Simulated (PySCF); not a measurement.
PySCF input file for C3H7FOSi, SMILES C[SiH2][C@@H](F)C=O, PBE/pcSseg-1. Geometry optimised at PBE-D3(BJ)/def2-SVP. The structure was generated by enumeration; whether it is a known compound was not checked. The values are those of a single conformer.

```python
import numpy as np
from pyscf import gto, scf, dft
from pyscf.prop.nmr import rks as nmr

mol = gto.M(
    atom='''
    C    -2.48039652    0.49377409   -0.39600363
    Si   -1.01608834   -0.17231203    0.58076722
    C     0.55909193    0.00475097   -0.53615505
    F     0.60044311    1.32242459   -1.00602942
    C     1.81847143   -0.31895952    0.22819630
    O     2.09674089   -1.42512512    0.64674893
    H    -2.23972128    1.50722199   -0.77448450
    H    -2.70813685   -0.15657354   -1.26426606
    H    -3.38750207    0.56028150    0.23724288
    H    -0.77031679    0.64508069    1.81859159
    H    -1.16513843   -1.62011634    0.95030418
    H     0.46505800   -0.69481401   -1.39975713
    H     2.47007804    0.59307476    0.40567551
    ''',
    basis='pcSseg-1',
    charge=0,
    spin=0,
    max_memory=1600,
    verbose=3,
)
mf = dft.RKS(mol, xc='pbe')
mf.grids.level = 3
mf.conv_tol = 1e-10
mf.max_cycle = 100
mf.kernel()
n = nmr.NMR(mf)
n.verbose = 2
n.max_cycle_cphf = 60
sigma = n.kernel()
print('atom   isotropic/ppm   span/ppm')
for i, s in enumerate(sigma):
    w = np.linalg.eigvalsh((s + s.T) / 2)
    print(f'{mol.atom_symbol(i):2s}{i + 1:3d} {w.mean():14.3f} {w[2] - w[0]:11.3f}')
```

It prints:

```
converged SCF energy = -582.559757462041
atom   isotropic/ppm   span/ppm
C   1        187.583       9.003
Si  2        373.814      95.329
C   3         77.880      62.325
F   4        412.362     117.547
C   5        -30.362     175.255
O   6       -340.086    1352.621
H   7         30.291      11.108
H   8         30.614      10.731
H   9         30.628      11.638
H  10         26.878       7.446
H  11         26.785       8.406
H  12         25.840       6.491
H  13         20.479       6.079
```

The run converged.
